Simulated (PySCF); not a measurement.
Gas-phase reaction: SiF4 + 2 Cl → SiCl2F2 + 2 F

Energies from PySCF (xtb for GFN2), thermal terms from the rigid-rotor harmonic-oscillator model, ideal gas at 1 bar. † marks an energy on the PBE0/def2-TZVP geometry and frequencies; other levels use their own. Open shells (unrestricted): Cl (multiplicity 2, electronic degeneracy 6), F (multiplicity 2, electronic degeneracy 6); the rest are closed-shell singlets. GFN2 has no spin-polarisation term. Spin-orbit splitting is ignored; it lowers the true energy and changes the entropy of Cl, F. B3LYP is the form with VWN-RPA correlation. The harmonic model lacks anharmonicity and excited electronic states, which grow with temperature; levels with a mode under 35 cm⁻¹ are left out.

ΔH° and ΔS° at 298 K: B3LYP/def2-TZVP† 394 kJ, 24 J/K; BLYP/def2-TZVP† 411 kJ, 24 J/K; GFN2-xTB 347 kJ, 22 J/K.

**Question.** With the heat capacities included, give log10 K (1 bar) at 500, 1200, 1400, 1600, 1800 K from B3LYP/def2-TZVP†, BLYP/def2-TZVP†, GFN2-xTB.

**Answer.** 
```json
[
 {"T (K)": "500", "B3LYP/def2-TZVP†": "-39.9", "BLYP/def2-TZVP†": "-41.6", "GFN2-xTB": "-35.1"},
 {"T (K)": "1200", "B3LYP/def2-TZVP†": "-15.7", "BLYP/def2-TZVP†": "-16.5", "GFN2-xTB": "-13.8"},
 {"T (K)": "1400", "B3LYP/def2-TZVP†": "-13.2", "BLYP/def2-TZVP†": "-13.9", "GFN2-xTB": "-11.6"},
 {"T (K)": "1600", "B3LYP/def2-TZVP†": "-11.4", "BLYP/def2-TZVP†": "-11.9", "GFN2-xTB": "-9.9"},
 {"T (K)": "1800", "B3LYP/def2-TZVP†": "-9.9", "BLYP/def2-TZVP†": "-10.4", "GFN2-xTB": "-8.7"}
]
```
